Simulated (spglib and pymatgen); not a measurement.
# Eu(ZnGa)2: one structure

Space group I4/mmm (No. 139); a = b = 4.252 Å, c = 10.732 Å, α = β = γ = 90.00°

```json
[
 {"atom": "Eu", "site": "2a", "symmetry": "4/mmm", "x": "0.0000", "y": "0.0000", "z": "0.0000"},
 {"atom": "Zn", "site": "4e", "symmetry": "4mm", "x": "0.0000", "y": "0.0000", "z": "0.3855"},
 {"atom": "Ga", "site": "4d", "symmetry": "-4m2", "x": "0.0000", "y": "0.5000", "z": "0.2500"}
]
```

**Question.** Which reflections appear in the electron diffraction pattern down [011]?

**Answer.** one of each Friedel pair, out to 0.94 1/Å (kinematic intensities, thin crystal, no double diffraction; above 0.5 % of the strongest):

```json
[
 {"hkl": "0 1 -1", "g (1/Å)": "0.253", "d (Å)": "3.953", "I (%)": "1.9"},
 {"hkl": "200", "g (1/Å)": "0.470", "d (Å)": "2.126", "I (%)": "100"},
 {"hkl": "0 3 -3", "g (1/Å)": "0.759", "d (Å)": "1.318", "I (%)": "11"},
 {"hkl": "2 3 -3", "g (1/Å)": "0.893", "d (Å)": "1.120", "I (%)": "7.4"},
 {"hkl": "2 -3 3", "g (1/Å)": "0.893", "d (Å)": "1.120", "I (%)": "7.4"},
 {"hkl": "400", "g (1/Å)": "0.941", "d (Å)": "1.063", "I (%)": "26"}
]
```

Coordinates from mp-1225416 of the Materials Project (computed, not measured). (spglib and pymatgen; tolerance 0.01 Å.)
